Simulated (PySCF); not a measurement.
Gas-phase reaction: 2 N2 + 3 SiH4 + Si = 4 HSiNH2

Method: PySCF energies plus ideal-gas RRHO corrections (1 bar). † marks an energy on the PBE0/def2-TZVP geometry and frequencies; other levels use their own. Open shells (unrestricted): Si (multiplicity 3); the rest are closed-shell singlets. Spin-orbit splitting is ignored; it lowers the true energy and changes the entropy of Si. HSiNH2: computed as isolated molecules; such fragments, hydroxides, amides, oligomers or adducts are transient or little studied in the gas.

PBE0/def2-QZVP† gives ΔH°(298 K) = -151 kJ.

**Question.** What do PBE0/def2-TZVP, M06-2X/def2-TZVP†, PBE0/def2-SVP† give?

**Answer.** PBE0/def2-TZVP: -128 kJ; M06-2X/def2-TZVP†: -143 kJ; PBE0/def2-SVP†: -114 kJ. For scale, ΔH°(298 K) is -151 kJ at this level, -135 kJ at ωB97M-V/def2-TZVP†, and runs from -317 to 186 kJ over the 20 levels computed.
